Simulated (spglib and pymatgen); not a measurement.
```cif
data_Ce4In4Pt16
_chemical_formula_sum 'Ce4 In4 Pt16'
_space_group_name_H-M_alt 'F-43m'
_space_group_IT_number 216
_space_group_name_Hall 'F -4 2 3'
_cell_length_a 7.62699
_cell_length_b 7.62699
_cell_length_c 7.62699
_cell_angle_alpha 90.000
_cell_angle_beta 90.000
_cell_angle_gamma 90.000
loop_
_atom_site_label
_atom_site_type_symbol
_atom_site_symmetry_multiplicity
_atom_site_Wyckoff_symbol
_atom_site_fract_x
_atom_site_fract_y
_atom_site_fract_z
_atom_site_occupancy
Ce1 Ce 4 a 0.00000 0.00000 0.00000 1
In1 In 4 c 0.25000 0.25000 0.25000 1
Pt1 Pt 16 e 0.62444 0.62444 0.62444 1
```

Task: Compute the powder pattern for Co Kα radiation (λ = 1.79026 Å).

Result: Simulated powder pattern, Co Kα, λ = 1.79026 Å (kinematic, ideal powder, no thermal factors, no anomalous dispersion; the 30 strongest lines at most, above 1 %, up to 2θ = 90°):

```
2θ (°)  d (Å)  I/Imax (%)          hkl
------  -----  ----------  -----------
23.46   4.403          24        (111)
38.77   2.697          16        (220)
45.82   2.300         100        (311)
47.98   2.202          55        (222)
56.00   1.907          12        (400)
61.54   1.750         6.3        (331)
70.19   1.557         5.6        (422)
75.16   1.468          33  (511)+(333)
83.20   1.348          32        (440)
87.95   1.289         5.3        (531)
```

Structure: Materials Project mp-1071478, relaxed with DFT. Worked out with spglib and pymatgen to 0.01 Å.
